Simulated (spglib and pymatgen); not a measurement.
This cell was written in a non-standard basis with a shifted origin.

```cif
data_Cu2Er4K2Se8
_chemical_formula_sum 'Cu2 Er4 K2 Se8'
_space_group_name_H-M_alt 'P 1'
_space_group_IT_number 1
_cell_length_a 16.05634
_cell_length_b 14.30800
_cell_length_c 16.05634
_cell_angle_alpha 26.987
_cell_angle_beta 165.371
_cell_angle_gamma 153.013
loop_
_space_group_symop_operation_xyz
  'x, y, z'
loop_
_atom_site_label
_atom_site_type_symbol
_atom_site_fract_x
_atom_site_fract_y
_atom_site_fract_z
_atom_site_occupancy
Cu1 Cu 0.61883 0.08551 0.04075 1
Cu2 Cu 0.93989 0.22763 0.71969 1
Er1 Er 0.41344 0.98987 0.24614 1
Er2 Er 0.14528 0.95355 0.51430 1
Er3 Er 0.14528 0.32327 0.51430 1
Er4 Er 0.41344 0.35959 0.24614 1
K1 K 0.66651 0.68087 0.99307 1
K2 K 0.89221 0.63227 0.76737 1
Se1 Se 0.21551 0.27887 0.44407 1
Se2 Se 0.51459 0.73756 0.14499 1
Se3 Se 0.34321 0.03427 0.31637 1
Se4 Se 0.04413 0.29664 0.61545 1
Se5 Se 0.51459 0.01650 0.14499 1
Se6 Se 0.77936 0.15657 0.88022 1
Se7 Se 0.77936 0.65657 0.88022 1
Se8 Se 0.04413 0.57558 0.61545 1
```

Task: Find the space group, the conventional cell and the occupied Wyckoff positions.

Result: Orthorhombic, point group mmm, Pearson symbol oS32; the primitive cell holds 16 atoms. Sites, in one of the equivalent choices of origin:

Space group Cmcm (No. 63); a = 4.0884 Å, b = 13.9869 Å, c = 14.3080 Å, α = β = γ = 90.00°

| atom | site | symmetry | x | y | z |
|---|---|---|---|---|---|
| K | 4c | m2m | 0.0000 | 0.1129 | 0.2500 |
| Er | 8f | m.. | 0.0000 | 0.3659 | 0.0651 |
| Cu | 4c | m2m | 0.0000 | 0.1605 | 0.7500 |
| Se | 4c | m2m | 0.0000 | 0.4362 | 0.2500 |
| Se | 8f | m.. | 0.0000 | 0.7352 | 0.1105 |
| Se | 4a | 2/m.. | 0.0000 | 0.0000 | 0.0000 |

Coordinates from mp-16560 of the Materials Project (computed, not measured). Worked out with spglib and pymatgen to 0.01 Å.
